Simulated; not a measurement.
# W(110) / 1 layer Ta(110) / W(110): resistance against film thickness, part 2 of 2

Aim: what a thin film of another metal adds to the resistance, first W(110) / 1 layer Ta(110) / W(110).

unnamed code; plane-wave DFT, PBE, PAW files; ballistic transport by layer matching (Landauer), zero bias; PAW set soft_1.

So far. Step 2 (With 1 layer): The lead's potential steps by 3.8 meV from period to period, small in itself. The program estimates the junction's conductance to 8.5 % from the k-mesh, 0 % from the leads' distance from neutral and 1 % from their steps. Step 3 (With 3 layers, k-mesh 14×14×1, film layers 3): The conductance of the junction is 4.3e14 S/m², 21 % under the 5.5e14 S/m² of the last finished run.

**4. With 5 layers, k-mesh 14×14×1, film layers 5**

The stack now holds 5 film layers; the k-mesh follows the cell, and the energies span -0.27 to 0.27 eV.

System of this step: W(110) / 5 layers Ta(110) / W(110). The cell holds 14 atoms: 9 W and 5 Ta. Cell: a = 2.741 Å, b = 2.741 Å, c = 32.856 Å, α = 90.0°, β = 90.0°, γ = 109.5°. It derives from W and Ta. Regions: lead, 9 atoms (9 W); films, 5 atoms (5 Ta). The structure is stacked along c, and the current runs across the ab planes.

The input, input.yaml:

```yaml
crystal:
  lattice:
    - [1.5824, -2.2378515411, 0.0]
    - [1.5824, 2.2378515411, 0.0]
    - [0.0, 0.0, 32.8556126832]
  atoms:
    - { symbol: W, position: [0.0, 0.0, 0.0340558486] }
    - { symbol: W, position: [0.5, 0.5, 0.1021675457] }
    - { symbol: W, position: [0.0, 0.0, 0.1702792429] }
    - { symbol: W, position: [0.5, 0.5, 0.2383909401] }
    - { symbol: Ta, position: [0.0, 0.0, 0.3111462612] }
    - { symbol: Ta, position: [0.5, 0.5, 0.3885452063] }
    - { symbol: Ta, position: [0.0, 0.0, 0.4659441514] }
    - { symbol: Ta, position: [0.5, 0.5, 0.5433430965] }
    - { symbol: Ta, position: [0.0, 0.0, 0.6207420416] }
    - { symbol: W, position: [0.5, 0.5, 0.6934973628] }
    - { symbol: W, position: [0.0, 0.0, 0.7616090599] }
    - { symbol: W, position: [0.5, 0.5, 0.8297207571] }
    - { symbol: W, position: [0.0, 0.0, 0.8978324543] }
    - { symbol: W, position: [0.5, 0.5, 0.9659441514] }
kpoints:
  mp_grid: { grid: [14, 14, 1] }
hamiltonian:
  xc: pbe
  pseudopotentials: { kind: paw, paw: { folder: soft_1 } }
scf:
  occupations: { method: fermi_dirac, width: 0.1 }
output:
  transmission:
    leads: [[0, 1]]
    kmesh: [28, 28]
    e_range: [-0.27, 0.27]
    de: 0.036
  write_potential: true
  write_density: true
  volumetric_format: npy
```

On the command line:

```console
> dft run input.yaml --threads 4 --pin off --max-ram 15360MiB --backend cpu --events-out ev --progress --plain --runs-dir out
```

Numbers of over 12 decimals in the logs are rounded to 6 here.

The log of the run:

```text
[...]
Crystal: 14 atoms, lattice volume = 232.695 Å³
Basis set: ecut = 420 eV, 4615 PW (Γ)
Bands: 115, of which v1, the nominal top of the filled ones, is band 96 counted from 1 (95 counted from 0)
Symmetry: 8 space group operations
[...]
k-points: 57 of 196
[...]
--- Transmission ---
  basis      : 63 plane waves across, 50 finite elements along
  points     : 211, standing for a mesh of 28 x 28
[...]
filled         : 2.6 meV under the level at which it is neutral
    channels       : 8.520408e-1 a spin
[...]
slowest decay  : 0.0136 /Å at (0.4643, 0.2143)
  junction   : crystal 0 to crystal 0, -0.70 to 29.92 Å
    transmission   : 4.023501e-1 a spin
[...]
resistance     : 1.2426e-3 Ω µm² beyond half of each lead's own
[key lines of the parts left out:]
SCF converged after 11 iterations
Free energy (F): -143139.388547 eV
Fermi energy:    20.876594 eV
```

The job ended after 2.5 min (4 threads of Intel Xeon Platinum 8259CL at 2.50GHz (Skylake/Cascade Lake), shared host; peak memory 1.5 GiB; 9 min of CPU time).

This step gave:

```
free energy                                                                : -143139.3885 eV
energy at zero smearing                                                    : -143139.2295 eV
Fermi energy                                                               : 20.88 eV
step of the lead's potential                                               : 7.4 meV
ballistic conductance of the lead                                          : 9.15e14 S/m²
estimated errors of the lead's conductance                                 : 0, 8.4, 0.2 % (band edges, k-mesh, distance from neutral)
lead conductance per cell                                                  : 0.8367 G₀
conductance of the junction                                                : 4.28e14 S/m²
junction conductance per cell                                              : 0.3915 G₀
estimated errors of the junction's conductance                             : 0.1, 0.1, 11.7, 5, 0.1 % (energy step, band edges, k-mesh, leads' steps, distance from neutral)
area resistance that the stack adds (contact term taken off, spin by spin) : 1.243 fΩ m²
```

Per spin. Transmission, zone mean against energy, zero at the Fermi level:

```
energy (eV)  transmission, zone mean
     -0.270                    0.371
     -0.234                    0.349
     -0.198                    0.338
     -0.162                    0.346
     -0.126                    0.360
     -0.090                    0.369
     -0.054                    0.380
     -0.018                    0.387
      0.018                    0.402
      0.054                    0.396
      0.090                    0.395
      0.126                    0.380
      0.162                    0.380
      0.198                    0.359
      0.234                    0.360
      0.270                    0.353
```

The conductance of the junction is 4.3e14 S/m², 0.51 % under the 4.3e14 S/m² of the last finished run, within the error estimates, leads' steps apart, of 11 and 12 %.

**5. With 7 layers, k-mesh 14×14×1, film layers 7**

The stack now holds 7 film layers; the k-mesh follows the cell, and the energies span -0.27 to 0.27 eV.

System of this step: W(110) / 7 layers Ta(110) / W(110). The cell holds 16 atoms: 9 W and 7 Ta. Its edges and angles: a = 2.741 Å, b = 2.741 Å, c = 37.942 Å, α = 90.0°, β = 90.0°, γ = 109.5°. It derives from W and Ta. Regions: lead, 9 atoms (9 W); films, 7 atoms (7 Ta). The structure is stacked along c, and the current runs across the ab planes.

input.yaml, the sections that differ from step 4:

```yaml
crystal:
  lattice:
    - [1.5824, -2.2378515411, 0.0]
    - [1.5824, 2.2378515411, 0.0]
    - [0.0, 0.0, 37.9415922085]
  atoms:
    - { symbol: W, position: [0.0, 0.0, 0.0294907437] }
    - { symbol: W, position: [0.5, 0.5, 0.088472231] }
    - { symbol: W, position: [0.0, 0.0, 0.1474537184] }
    - { symbol: W, position: [0.5, 0.5, 0.2064352057] }
    - { symbol: Ta, position: [0.0, 0.0, 0.2694378504] }
    - { symbol: Ta, position: [0.5, 0.5, 0.3364616524] }
    - { symbol: Ta, position: [0.0, 0.0, 0.4034854544] }
    - { symbol: Ta, position: [0.5, 0.5, 0.4705092563] }
    - { symbol: Ta, position: [0.0, 0.0, 0.5375330583] }
    - { symbol: Ta, position: [0.5, 0.5, 0.6045568603] }
    - { symbol: Ta, position: [0.0, 0.0, 0.6715806622] }
    - { symbol: W, position: [0.5, 0.5, 0.7345833069] }
    - { symbol: W, position: [0.0, 0.0, 0.7935647943] }
    - { symbol: W, position: [0.5, 0.5, 0.8525462816] }
    - { symbol: W, position: [0.0, 0.0, 0.911527769] }
    - { symbol: W, position: [0.5, 0.5, 0.9705092563] }
# kpoints, hamiltonian, scf, output: as in step 4
```

The log of the run:

```text
[...]
Crystal: 16 atoms, lattice volume = 268.716 Å³
Basis set: ecut = 420 eV, 5317 PW (Γ)
Bands: 131, of which v1, the nominal top of the filled ones, is band 109 counted from 1 (108 counted from 0)
Symmetry: 8 space group operations
[...]
k-points: 57 of 196
[...]
--- Transmission ---
  basis      : 63 plane waves across, 61 finite elements along
  points     : 211, standing for a mesh of 28 x 28
[...]
filled         : 0.2 meV under the level at which it is neutral
    channels       : 8.520408e-1 a spin
[...]
slowest decay  : 0.0074 /Å at (0.4643, 0.2143)
  junction   : crystal 0 to crystal 0, -0.70 to 35.01 Å
    transmission   : 3.819538e-1 a spin
[...]
resistance     : 1.3190e-3 Ω µm² beyond half of each lead's own
[key lines of the parts left out:]
SCF converged after 11 iterations
Free energy (F): -163005.723311 eV
Fermi energy:    20.566190 eV
```

It took 2.5 min on 4 threads; peak memory 1.9 GiB.

Numbers from this step:

```yaml
free_energy: -163005.7233 eV
energy_at_zero_smearing: -163005.5224 eV
fermi_energy: 20.57 eV
step_of_the_lead_s_potential: 6.9 meV
ballistic_conductance_of_the_lead: 9.17e14 S/m²
estimated_errors_of_the_lead_s_conductance: 0, 8.4, 0 % (band edges, k-mesh, distance from neutral)
lead_conductance_per_cell: 0.8386 G₀
conductance_of_the_junction: 4.15e14 S/m²
junction_conductance_per_cell: 0.3794 G₀
estimated_errors_of_the_junction_s_conductance: 0.2, 0, 11.3, 5.6, 0 % (energy step, band edges, k-mesh, leads' steps, distance from neutral)
area_resistance_that_the_stack_adds_contact_term_taken_off_spin_by_spin: 1.319 fΩ m²
```

Per spin. Transmission, zone mean against energy, zero at the Fermi level:

```csv
energy (eV),"transmission, zone mean"
-0.270,0.322
-0.234,0.337
-0.198,0.335
-0.162,0.346
-0.126,0.369
-0.090,0.368
-0.054,0.370
-0.018,0.385
0.018,0.382
0.054,0.369
0.090,0.368
0.126,0.378
0.162,0.373
0.198,0.355
0.234,0.371
0.270,0.347
```

The conductance of the junction is 4.2e14 S/m², 3.1 % under the 4.3e14 S/m² of the last finished run, within the error estimates, leads' steps apart, of 12 and 11 %.

**6. With 9 layers, k-mesh 14×14×1, film layers 9**

The stack now holds 9 film layers; the k-mesh follows the cell, and the energies span -0.27 to 0.27 eV.

System of this step: W(110) / 9 layers Ta(110) / W(110). The cell holds 18 atoms: 9 W and 9 Ta. Cell: a = 2.741 Å, b = 2.741 Å, c = 43.028 Å, α = 90.0°, β = 90.0°, γ = 109.5°. It derives from W and Ta. Regions: lead, 9 atoms (9 W); films, 9 atoms (9 Ta). The structure is stacked along c, and the current runs across the ab planes.

input.yaml, the sections that differ from step 5:

```yaml
crystal:
  lattice:
    - [1.5824, -2.2378515411, 0.0]
    - [1.5824, 2.2378515411, 0.0]
    - [0.0, 0.0, 43.0275717339]
  atoms:
    - { symbol: W, position: [0.0, 0.0, 0.0260048552] }
    - { symbol: W, position: [0.5, 0.5, 0.0780145655] }
    - { symbol: W, position: [0.0, 0.0, 0.1300242758] }
    - { symbol: W, position: [0.5, 0.5, 0.1820339861] }
    - { symbol: Ta, position: [0.0, 0.0, 0.2375895416] }
    - { symbol: Ta, position: [0.5, 0.5, 0.2966909424] }
    - { symbol: Ta, position: [0.0, 0.0, 0.3557923432] }
    - { symbol: Ta, position: [0.5, 0.5, 0.414893744] }
    - { symbol: Ta, position: [0.0, 0.0, 0.4739951448] }
    - { symbol: Ta, position: [0.5, 0.5, 0.5330965457] }
    - { symbol: Ta, position: [0.0, 0.0, 0.5921979465] }
    - { symbol: Ta, position: [0.5, 0.5, 0.6512993473] }
    - { symbol: Ta, position: [0.0, 0.0, 0.7104007481] }
    - { symbol: W, position: [0.5, 0.5, 0.7659563036] }
    - { symbol: W, position: [0.0, 0.0, 0.8179660139] }
    - { symbol: W, position: [0.5, 0.5, 0.8699757242] }
    - { symbol: W, position: [0.0, 0.0, 0.9219854345] }
    - { symbol: W, position: [0.5, 0.5, 0.9739951448] }
# kpoints, hamiltonian, scf, output: as in step 5
```

The log of the run:

```text
[...]
Crystal: 18 atoms, lattice volume = 304.736 Å³
Basis set: ecut = 420 eV, 6045 PW (Γ)
Bands: 146, of which v1, the nominal top of the filled ones, is band 122 counted from 1 (121 counted from 0)
Symmetry: 8 space group operations
[...]
k-points: 57 of 196
[...]
--- Transmission ---
  basis      : 63 plane waves across, 66 finite elements along
  points     : 211, standing for a mesh of 28 x 28
[...]
filled         : 2.6 meV under the level at which it is neutral
    channels       : 8.520408e-1 a spin
[...]
slowest decay  : 0.0136 /Å at (0.4643, 0.2143)
  junction   : crystal 0 to crystal 0, -0.70 to 40.09 Å
    transmission   : 3.795082e-1 a spin
[...]
resistance     : 1.3354e-3 Ω µm² beyond half of each lead's own
[key lines of the parts left out:]
SCF converged after 12 iterations
Free energy (F): -182872.055900 eV
Fermi energy:    20.323817 eV
```

Elapsed: 3.1 min, on 4 threads; peak memory 2.3 GiB.

This step gave:

| Quantity | Value |
| --- | --- |
| free energy | -182872.0559 eV |
| energy at zero smearing | -182871.8141 eV |
| Fermi energy | 20.32 eV |
| step of the lead's potential | 6.6 meV |
| ballistic conductance of the lead | 9.15e14 S/m² |
| estimated errors of the lead's conductance | 0, 8.4, 0.2 % (band edges, k-mesh, distance from neutral) |
| lead conductance per cell | 0.8367 G₀ |
| conductance of the junction | 4.12e14 S/m² |
| junction conductance per cell | 0.3765 G₀ |
| estimated errors of the junction's conductance | 0.1, 0, 11.9, 6.3, 0 % (energy step, band edges, k-mesh, leads' steps, distance from neutral) |
| area resistance that the stack adds (contact term taken off, spin by spin) | 1.335 fΩ m² |

Per spin. Table of transmission, zone mean by energy, zero at the Fermi level:

```
energy (eV)  transmission, zone mean
     -0.270                    0.317
     -0.234                    0.324
     -0.198                    0.321
     -0.162                    0.344
     -0.126                    0.348
     -0.090                    0.357
     -0.054                    0.372
     -0.018                    0.384
      0.018                    0.380
      0.054                    0.377
      0.090                    0.379
      0.126                    0.375
      0.162                    0.371
      0.198                    0.348
      0.234                    0.338
      0.270                    0.349
```

The conductance of the junction is 4.1e14 S/m², 0.78 % under the 4.2e14 S/m² of the last finished run, within the error estimates, leads' steps apart, of 11 and 12 %.

**7. Cost and result by level**

Times are for 4 threads of Intel Xeon Platinum 8259CL at 2.50GHz (Skylake/Cascade Lake), shared host. The runs compared:

| no. | film layers | area resistance that the stack adds (contact term taken off, spin by spin) (fΩ m²) | conductance of the junction (S/m²) | time | memory (GiB) |
| --- | --- | --- | --- | --- | --- |
| 1 | 1 | 0.7384 | 5.47e14 | 3.7 min | 1.3 |
| 2 | 3 | 1.224 | 4.30e14 | 2.3 min | 1.2 |
| 3 | 5 | 1.243 | 4.28e14 | 2.5 min | 1.5 |
| 4 | 7 | 1.319 | 4.15e14 | 2.5 min | 1.9 |
| 5 | 9 | 1.335 | 4.12e14 | 3.1 min | 2.3 |

**8. With 3 layers**

A repeat with a deliberate mistake in the input, to see how the program answers it.

This step: plane-wave DFT, PBE, PAW files; ballistic transport by layer matching (Landauer), zero bias; changed: output.transmission.leads = [[0, 15]], scf.max_iter = 100.

System of this step: W(110) / 3 layers Ta(110) / W(110). The cell holds 12 atoms: 9 W and 3 Ta. Cell: a = 2.741 Å, b = 2.741 Å, c = 27.770 Å, α = 90.0°, β = 90.0°, γ = 109.5°. It derives from W and Ta. Regions: lead, 9 atoms (9 W); films, 3 atoms (3 Ta). The structure is stacked along c, and the current runs across the ab planes.

The input, input.yaml:

```yaml
crystal:
  lattice:
    - [1.5824, -2.2378515411, 0.0]
    - [1.5824, 2.2378515411, 0.0]
    - [0.0, 0.0, 27.7696331579]
  atoms:
    - { symbol: W, position: [0.0, 0.0, 0.0402931419] }
    - { symbol: W, position: [0.5, 0.5, 0.1208794258] }
    - { symbol: W, position: [0.0, 0.0, 0.2014657097] }
    - { symbol: W, position: [0.5, 0.5, 0.2820519936] }
    - { symbol: Ta, position: [0.0, 0.0, 0.3681323764] }
    - { symbol: Ta, position: [0.5, 0.5, 0.4597068581] }
    - { symbol: Ta, position: [0.0, 0.0, 0.5512813397] }
    - { symbol: W, position: [0.5, 0.5, 0.6373617225] }
    - { symbol: W, position: [0.0, 0.0, 0.7179480064] }
    - { symbol: W, position: [0.5, 0.5, 0.7985342903] }
    - { symbol: W, position: [0.0, 0.0, 0.8791205742] }
    - { symbol: W, position: [0.5, 0.5, 0.9597068581] }
kpoints:
  mp_grid: { grid: [14, 14, 1] }
hamiltonian:
  xc: pbe
  pseudopotentials: { kind: paw, paw: { folder: soft_1 } }
scf:
  occupations: { method: fermi_dirac, width: 0.1 }
  max_iter: 100
output:
  transmission:
    leads: [[0, 15]]
    kmesh: [28, 28]
    e_range: [-0.27, 0.27]
    de: 0.036
  write_potential: true
  write_density: true
  volumetric_format: npy
```

The log of the run:

```text
Error: inconsistent input (output.transmission.leads, crystal): the lead [0, 15] names a site that the cell does not have: it has 12, counted from 0.
List the leads and leave barriers out. Name each by two sites of one ion a step apart, counted from 0. A search, which can't tell a lead from a barrier or a film with its gap, finds:
  [10, 11]  W1, period 2.2379 Å from a height of 24.83 Å
  [4, 5]  Ta1, period 2.5430 Å from a height of 10.80 Å
```

Run time: 0.09 s. Hardware: 4 threads; peak memory 0.12 GiB.

The run ended with an error.

The program's message: “Error: inconsistent input (output.transmission.leads, crystal): the lead [0, 15] names a site that the cell does not have: it has 12, counted from 0.”

The change that led to it: output.transmission.leads = [[0, 15]].

**9. What came out**

| Property | Result |
| --- | --- |
| area resistance, 1 layer | 0.738 fΩ m² |
| area resistance, 3 layers | 1.22 fΩ m² |
| area resistance, 5 layers | 1.24 fΩ m² |
| area resistance, 7 layers | 1.32 fΩ m² |
| area resistance, 9 layers | 1.34 fΩ m² |

In words: The stack adds 0.74 fΩ m² with 1 layer and 1.3 fΩ m² with 9. From 3 layers on no step exceeds the two runs' error estimates together, as expected where only the two interfaces scatter; half the mean, 0.64 fΩ m², is a rough coherent figure for one interface. Atoms sit on ideal sites and aren't relaxed. Spin-orbit coupling is left out, which matters for Ta and W. The program's error estimates for the conductances, leads' steps apart, run from 8.5 to 12 %. Ta(110) is compressed by 4.2 % in plane to fit W(110).

[Logs are printed without paths, hosts, clocks, repeated set-up lines and the standing remarks that a program may print on its own settings, such as how far it seeks lower states.]

[Hosts, paths, dates, database ids (printed as entryN), source tags and the programs' standing remarks are cut or masked in the printed files.]
